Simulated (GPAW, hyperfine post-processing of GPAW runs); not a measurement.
# Li2CrO2: isotropic lines and sites in a paramagnetic 7Li spectrum

Calculated values: DFT, revPBE+U, plane-wave PAW, GPAW setups, collinear spin, scalar-relativistic (GPAW), contact and point-dipole shifts scaled to 340 K with Θ = 0 K (a pure Curie law); spin-only moments, above the ordering temperature.

```cif
data_structure
_symmetry_space_group_name_H-M 'P 1'
_symmetry_Int_Tables_number 1
_cell_length_a 5.9111
_cell_length_b 3.6802
_cell_length_c 5.4290
_cell_angle_alpha 109.812
_cell_angle_beta 105.795
_cell_angle_gamma 90.000
_cell_volume 106.36
loop_
_atom_site_label
_atom_site_type_symbol
_atom_site_fract_x
_atom_site_fract_y
_atom_site_fract_z
_atom_site_occupancy
Cr1 Cr 0.00000 0.00000 0.00000 1
Cr2 Cr 0.50000 0.00000 0.00000 1
O3 O 0.17754 0.85507 0.71014 1
O4 O 0.67754 0.85507 0.71014 1
O5 O 0.32246 0.14493 0.28986 1
O6 O 0.82246 0.14493 0.28986 1
Li7 Li 0.35849 0.71698 0.43396 1
Li8 Li 0.85849 0.71698 0.43396 1
Li9 Li 0.14151 0.28302 0.56604 1
Li10 Li 0.64151 0.28302 0.56604 1
```

7Li MAS at 2.35 T (38.9 MHz), 62.5 kHz, 340 K; contact and dipolar shift alone, no orbital or quadrupolar part; lines under 1.5 % of the strongest are left out. Lines of the NMR spectrum (strongest = 100):

```
position (ppm)  intensity
       -1865.9         11
        -258.8        100
        1348.4        8.0
        2955.6        2.2
```

Q: Find the isotropic shifts among the lines and assign them to the Li sites.

Sidebands are spaced by 1607 ppm (the spinning rate over the resonance of 38.9 MHz). An isotropic line need not be the tallest: it is the area-weighted centre of its own family of sidebands, and the one that stays put when the rate is changed. Isotropic shifts: -259 ppm for atom 7 and the 3 atoms equivalent to it (7 Cr through links of 86° (2), 104° (4) and 179° (2)), reduced anisotropy 1853 ppm.

Wall times in the study that this comes from, which may hold more runs than are used here (GPAW, SCF, Li2CrO2, 10 atoms, k-mesh 4×6×6), all on 4 MPI ranks of Arm Neoverse V1, shared host:

| level | cutoff | runs | wall time |
| --- | --- | --- | --- |
| revPBE+U, spin-polarised | 500 eV | 4 | 64 s to 1.8 min each |
| revPBE, spin-polarised | 500 eV | 1 | 75 s |
| LDA+U, spin-polarised | 500 eV | 1 | 2 min |
| revPBE+U, spin-polarised | 650 eV | 1 | 2.2 min |

[Logs are printed without paths, hosts, clocks, repeated set-up lines and the standing remarks that a program may print on its own settings, such as how far it seeks lower states.]

[Hosts, paths, dates, database ids (printed as entryN), source tags and the programs' standing remarks are cut or masked in the printed files.]
